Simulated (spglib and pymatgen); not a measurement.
## Pr3Ga in Pm-3m

Space group Pm-3m (No. 221); a = 4.882 Å, b = 4.882 Å, c = 4.882 Å, α = 90.00°, β = 90.00°, γ = 90.00°

```json
[
 {"atom": "Pr", "site": "3c", "symmetry": "4/mm.m", "x": "0.0000", "y": "0.5000", "z": "0.5000"},
 {"atom": "Ga", "site": "1a", "symmetry": "m-3m", "x": "0.0000", "y": "0.0000", "z": "0.0000"}
]
```

Describe the stacking of atomic layers parallel to (001) and the surface mesh of an ideal cut.

Surface mesh 4.882 Å × 4.882 Å, angle 90.0°, area 23.83 Å². The stacking repeats (up to a lateral shift) every 4.882 Å. Layers (atoms within 0.1 Å grouped), per mesh:

```
layer  height (Å)  atoms  gap to next (Å)
-----  ----------  -----  ---------------
1            0.00    Pr2             2.44
2            2.44  Ga Pr             2.44
```

Structure: Materials Project mp-11406, relaxed with DFT. Analysis: spglib and pymatgen, 0.01 Å.
